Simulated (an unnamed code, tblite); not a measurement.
Breaking a bond: SMILES CCl (CH₃Cl). The C1–Cl5 bond (C1 also carries H, H, H; Cl5 carries nothing else) is stretched with both fragments frozen at the PBE0/def2-TZVP optimised geometry. Each curve is given relative to its own lowest point near equilibrium.

```json
[
 {"R / Å": "1.44", "A": "238.7", "B": "261.9", "C": "233.3", "D": "185.7"},
 {"R / Å": "1.50", "A": "145.2", "B": "163.8", "C": "141.0", "D": "111.7"},
 {"R / Å": "1.59", "A": "57.5", "B": "69.7", "C": "54.8", "D": "43.3"},
 {"R / Å": "1.67", "A": "17.2", "B": "24.1", "C": "15.7", "D": "12.3"},
 {"R / Å": "1.71", "A": "6.7", "B": "11.1", "C": "5.8", "D": "4.4"},
 {"R / Å": "1.77", "A": "0.0", "B": "0.7", "C": "0.0", "D": "0.0"},
 {"R / Å": "1.85", "A": "4.0", "B": "0.0", "C": "5.2", "D": "5.0"},
 {"R / Å": "1.87", "A": "6.7", "B": "1.6", "C": "8.2", "D": "7.8"},
 {"R / Å": "1.96", "A": "25.5", "B": "15.2", "C": "28.4", "D": "26.7"},
 {"R / Å": "2.03", "A": "45.4", "B": "31.1", "C": "49.5", "D": "46.6"},
 {"R / Å": "2.16", "A": "89.0", "B": "67.3", "C": "95.6", "D": "91.4"},
 {"R / Å": "2.43", "A": "191.2", "B": "148.3", "C": "199.6", "D": "193.2"},
 {"R / Å": "2.70", "A": "275.8", "B": "216.3", "C": "295.4", "D": "281.0"},
 {"R / Å": "2.95", "A": "321.1", "B": "259.6", "C": "369.7", "D": "340.1"},
 {"R / Å": "3.23", "A": "343.7", "B": "287.6", "C": "436.0", "D": "382.7"},
 {"R / Å": "3.54", "A": "353.5", "B": "302.3", "C": "490.5", "D": "—"},
 {"R / Å": "3.89", "A": "357.8", "B": "309.1", "C": "531.4", "D": "—"},
 {"R / Å": "4.37", "A": "360.1", "B": "312.1", "C": "558.2", "D": "—"},
 {"R / Å": "4.70", "A": "360.7", "B": "312.8", "C": "561.1", "D": "—"},
 {"R / Å": "5.31", "A": "361.3", "B": "313.3", "C": "544.2", "D": "—"},
 {"R / Å": "6.28", "A": "361.6", "B": "313.6", "C": "486.0", "D": "—"}
]
```

Energies in kJ/mol.

Task: Which curve belongs to which method? The methods are CASSCF(2,2)/cc-pVTZ (unnamed code); GFN2-xTB, 300 K electronic temperature in tblite; the unnamed code with MP2 on RHF/cc-pVTZ, frozen core; CCSD on UHF/cc-pVTZ, frozen core (unnamed code).

Result: A is UCCSD; B is CASSCF(2,2); C is RMP2; D is GFN2-xTB.

Dashes: no converged value, or the column stops at the first point that the program doubted or that broke a chosen test of continuity, which isn't proof of a fault.

The unrestricted determinant behind UCCSD is spin-contaminated at 2.43 to 6.28 Å (<S²> up to 1.0, against 0.00 for a pure singlet). The restricted form behind RMP2 keeps the bonding electrons paired and can't separate into open-shell fragments. The T1 diagnostic of CCSD on the restricted reference of RMP2 exceeds 0.045 at 2.95 to 6.28 Å.
